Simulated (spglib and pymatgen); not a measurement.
```cif
data_B18Fe9Yb12
_chemical_formula_sum 'Yb12 Fe9 B18'
_space_group_name_H-M_alt 'R-3m :H'
_space_group_IT_number 166
_space_group_name_Hall '-R 3 2"'
_cell_length_a 5.53193
_cell_length_b 5.53193
_cell_length_c 22.08912
_cell_angle_alpha 90.000
_cell_angle_beta 90.000
_cell_angle_gamma 120.000
loop_
_atom_site_label
_atom_site_type_symbol
_atom_site_symmetry_multiplicity
_atom_site_Wyckoff_symbol
_atom_site_fract_x
_atom_site_fract_y
_atom_site_fract_z
_atom_site_occupancy
Yb1 Yb 6 c 0.00000 0.00000 0.23714 1
Yb2 Yb 6 c 0.00000 0.00000 0.42559 1
Fe1 Fe 3 a 0.00000 0.00000 0.00000 1
Fe2 Fe 6 c 0.00000 0.00000 0.10582 1
B1 B 18 f 0.00000 0.35393 0.00000 1
```

Question: Describe the stacking of atomic layers parallel to (012) and the surface mesh of an ideal cut.

Answer: Surface mesh 5.532 Å × 8.026 Å, angle 90.0°, area 44.40 Å². The stacking repeats (up to a lateral shift) every 4.395 Å. Layers (atoms within 0.1 Å grouped), per mesh:

```csv
layer,height (Å),atoms,gap to next (Å)
1,0.00,B2 Fe,0.65
2,0.65,Yb,0.28
3,0.93,Fe,0.63
4,1.56,B2,0.53
5,2.08,Yb,0.23
6,2.31,Yb,0.53
7,2.84,B2,0.63
8,3.46,Fe,0.28
9,3.74,Yb,0.65
```

Coordinates from mp-1104794 of the Materials Project (computed, not measured). Analysis: spglib and pymatgen, 0.01 Å.
